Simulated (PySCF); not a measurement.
Gas-phase reaction: Si3O3 + 6 Cl → 3 SiOCl2

Method: PySCF energies plus ideal-gas RRHO corrections (1 bar). † marks an energy on the PBE0/def2-TZVP geometry and frequencies; other levels use their own. MP2 and CCSD(T) freeze the core. Open shells (unrestricted): Cl (multiplicity 2, electronic degeneracy 6); the rest are closed-shell singlets. Spin-orbit splitting is ignored; it lowers the true energy and changes the entropy of Cl. Si3O3, SiOCl2: computed as isolated molecules; such fragments, hydroxides, amides, oligomers or adducts are transient or little studied in the gas. MP2 isn't extrapolated to the basis-set limit; its ΔH°(298 K) is -1254.5 kJ in def2-SVP and -1436.2 kJ in def2-TZVPP. CCSD(T) isn't extrapolated to the basis-set limit; its ΔH°(298 K) is -1124.3 kJ in def2-SVP and -1276.7 kJ in def2-TZVPP. The harmonic model lacks anharmonicity and excited electronic states, which grow with temperature; levels with a mode under 35 cm⁻¹ are left out. Soft modes under 120 cm⁻¹ make the harmonic entropy rough for Si3O3.

```
level                ΔE electronic, kJ  ΔH°(298 K), kJ  ΔS°(298 K), J/K  ΔG°(600 K), kJ
-------------------  -----------------  --------------  ---------------  --------------
BLYP/def2-TZVP†                  -1302           -1294             -435           -1031
CCSD(T)/def2-SVP†                -1132           -1124             -435            -861
CCSD(T)/def2-TZVPP†              -1284           -1277             -435           -1013
HF/def2-TZVP†                     -809            -801             -435            -537
MP2/def2-SVP†                    -1262           -1255             -435            -991
MP2/def2-TZVPP†                  -1444           -1436             -435           -1173
PBE/def2-SVP                     -1389           -1382             -432           -1121
PBE0/def2-SVP†                   -1300           -1292             -435           -1028
r2SCAN/def2-TZVP†                -1441           -1433             -435           -1170
LDA/def2-TZVP†                   -1658           -1651             -435           -1387
ωB97X-V/def2-TZVP†               -1354           -1346             -435           -1082
```
ΔH° is lowest at LDA/def2-TZVP† and highest at HF/def2-TZVP†. No reference value is set beside these.
